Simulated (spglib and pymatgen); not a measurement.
## In7Pt3 in Im-3m

Space group Im-3m (No. 229); a = 9.517 Å, b = 9.517 Å, c = 9.517 Å, α = 90.00°, β = 90.00°, γ = 90.00°

```
atom  site  symmetry       x       y       z
----  ----  --------  ------  ------  ------
In     12d     -4m.2  0.0000  0.2500  0.5000
In     16f       .3m  0.1627  0.1627  0.1627
Pt     12e      4m.m  0.0000  0.0000  0.3456
```

Task: Expand the sites to the full conventional cell.

Result: 40 atoms, in fractional coordinates:

```tsv
atom	x	y	z
In	0.0000	0.2500	0.5000
In	0.0000	0.5000	0.2500
In	0.0000	0.5000	0.7500
In	0.0000	0.7500	0.5000
In	0.2500	0.0000	0.5000
In	0.2500	0.5000	0.0000
In	0.5000	0.0000	0.2500
In	0.5000	0.0000	0.7500
In	0.5000	0.2500	0.0000
In	0.5000	0.7500	0.0000
In	0.7500	0.0000	0.5000
In	0.7500	0.5000	0.0000
In	0.1627	0.1627	0.1627
In	0.1627	0.1627	0.8373
In	0.1627	0.8373	0.1627
In	0.1627	0.8373	0.8373
In	0.3373	0.3373	0.3373
In	0.3373	0.3373	0.6627
In	0.3373	0.6627	0.3373
In	0.3373	0.6627	0.6627
In	0.6627	0.3373	0.3373
In	0.6627	0.3373	0.6627
In	0.6627	0.6627	0.3373
In	0.6627	0.6627	0.6627
In	0.8373	0.1627	0.1627
In	0.8373	0.1627	0.8373
In	0.8373	0.8373	0.1627
In	0.8373	0.8373	0.8373
Pt	0.0000	0.0000	0.3456
Pt	0.0000	0.0000	0.6544
Pt	0.0000	0.3456	0.0000
Pt	0.0000	0.6544	0.0000
Pt	0.1544	0.5000	0.5000
Pt	0.3456	0.0000	0.0000
Pt	0.5000	0.1544	0.5000
Pt	0.5000	0.5000	0.1544
Pt	0.5000	0.5000	0.8456
Pt	0.5000	0.8456	0.5000
Pt	0.6544	0.0000	0.0000
Pt	0.8456	0.5000	0.5000
```

The structure is the DFT-relaxed one (GGA, GGA+U or r2SCAN) of Materials Project entry mp-22075. Worked out with spglib and pymatgen to 0.01 Å.
